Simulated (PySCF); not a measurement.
Gas-phase reaction: 4 H2CSiH2 + 4 C3H8 ⇌ 4 (CH3)3SiH + C4H8 (isobutene)

Energies from PySCF, thermal terms from the rigid-rotor harmonic-oscillator model, ideal gas at 1 bar. † marks an energy on the PBE0/def2-TZVP geometry and frequencies; other levels use their own. CCSD(T) freezes the core. 6-31G* has spherical d functions here. All species are closed-shell singlets. B3LYP is the form with VWN-RPA correlation. H2CSiH2: computed as isolated molecules; such fragments, hydroxides, amides, oligomers or adducts are transient or little studied in the gas. CCSD(T) isn't extrapolated to the basis-set limit.

B3LYP/6-31G* gives ΔH°(298 K) = -875 kJ.

What do PBE0/def2-SVP†, B3LYP/def2-TZVP†, CCSD(T)/def2-SVP† give?

PBE0/def2-SVP†: -955 kJ; B3LYP/def2-TZVP†: -901 kJ; CCSD(T)/def2-SVP†: -855 kJ. For scale, ΔH°(298 K) is -875 kJ at this level, -999 kJ at ωB97M-V/def2-TZVP†, and runs from -1015 to -470 kJ over the 18 levels computed († marks an energy on the PBE0/def2-TZVP geometry).
